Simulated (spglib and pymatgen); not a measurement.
**KSc(SO4)2: one structure**

```yaml
crystal:
  lattice:
    - [4.27050, -2.68449, 0.00000]
    - [4.27050, 2.68449, 0.00000]
    - [-0.66372, 0.00000, 8.15583]
  atoms:
    - { symbol: K, position: [0.00000, 0.00000, 0.50000] }
    - { symbol: Sc, position: [0.00000, 0.00000, 0.00000] }
    - { symbol: S, position: [0.36947, 0.36947, 0.20248] }
    - { symbol: S, position: [0.63053, 0.63053, 0.79752] }
    - { symbol: O, position: [0.31353, 0.31353, 0.36620] }
    - { symbol: O, position: [0.68647, 0.68647, 0.63380] }
    - { symbol: O, position: [0.24349, 0.69541, 0.18034] }
    - { symbol: O, position: [0.75651, 0.30459, 0.81966] }
    - { symbol: O, position: [0.30459, 0.75651, 0.81966] }
    - { symbol: O, position: [0.69541, 0.24349, 0.18034] }
    - { symbol: O, position: [0.24015, 0.24015, 0.06890] }
    - { symbol: O, position: [0.75985, 0.75985, 0.93110] }
```

Problem. Compute the reciprocal basis b1, b2, b3 (a_i·b_j = 2π δ_ij).

Solution. rows in 1/Å:
```
 0.7356  -1.1703   0.0599
 0.7356   1.1703   0.0599
 0.0000   0.0000   0.7704
```

Zone volume 1.326 Å⁻³.

Problem. How many irreducible k-points remain of a Γ-centred 7×7×4 mesh, with time reversal?

Solution. 60 of 196.

The structure is the DFT-relaxed one (GGA, GGA+U or r2SCAN) of Materials Project entry mp-1211342. Analysis: spglib and pymatgen, 0.01 Å.
